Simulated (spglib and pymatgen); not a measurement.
# Ba$_{3}$In$_{2}$O$_{5}$F$_{2}$ in I4/mmm

Space group I4/mmm (No. 139); a = b = 4.2486 Å, c = 23.1909 Å, α = β = γ = 90.00°

```json
[
 {"atom": "Ba", "site": "2b", "symmetry": "4/mmm", "x": "0.0000", "y": "0.0000", "z": "0.5000"},
 {"atom": "Ba", "site": "4e", "symmetry": "4mm", "x": "0.0000", "y": "0.0000", "z": "0.3238"},
 {"atom": "In", "site": "4e", "symmetry": "4mm", "x": "0.0000", "y": "0.0000", "z": "0.0911"},
 {"atom": "O", "site": "8g", "symmetry": "2mm.", "x": "0.0000", "y": "0.5000", "z": "0.1037"},
 {"atom": "O", "site": "2a", "symmetry": "4/mmm", "x": "0.0000", "y": "0.0000", "z": "0.0000"},
 {"atom": "F", "site": "4e", "symmetry": "4mm", "x": "0.0000", "y": "0.0000", "z": "0.2051"}
]
```

Question: Expand the sites to the full conventional cell.

Answer: 24 atoms, in fractional coordinates:

| atom | x | y | z |
|---|---|---|---|
| Ba | 0.0000 | 0.0000 | 0.5000 |
| Ba | 0.5000 | 0.5000 | 0.0000 |
| Ba | 0.0000 | 0.0000 | 0.3238 |
| Ba | 0.0000 | 0.0000 | 0.6762 |
| Ba | 0.5000 | 0.5000 | 0.1762 |
| Ba | 0.5000 | 0.5000 | 0.8238 |
| In | 0.0000 | 0.0000 | 0.0911 |
| In | 0.0000 | 0.0000 | 0.9089 |
| In | 0.5000 | 0.5000 | 0.4089 |
| In | 0.5000 | 0.5000 | 0.5911 |
| O | 0.0000 | 0.5000 | 0.1037 |
| O | 0.0000 | 0.5000 | 0.3963 |
| O | 0.0000 | 0.5000 | 0.6037 |
| O | 0.0000 | 0.5000 | 0.8963 |
| O | 0.5000 | 0.0000 | 0.1037 |
| O | 0.5000 | 0.0000 | 0.3963 |
| O | 0.5000 | 0.0000 | 0.6037 |
| O | 0.5000 | 0.0000 | 0.8963 |
| O | 0.0000 | 0.0000 | 0.0000 |
| O | 0.5000 | 0.5000 | 0.5000 |
| F | 0.0000 | 0.0000 | 0.2051 |
| F | 0.0000 | 0.0000 | 0.7949 |
| F | 0.5000 | 0.5000 | 0.2949 |
| F | 0.5000 | 0.5000 | 0.7051 |

Coordinates from mp-21445 of the Materials Project (computed, not measured). Analysis: spglib and pymatgen, 0.01 Å.
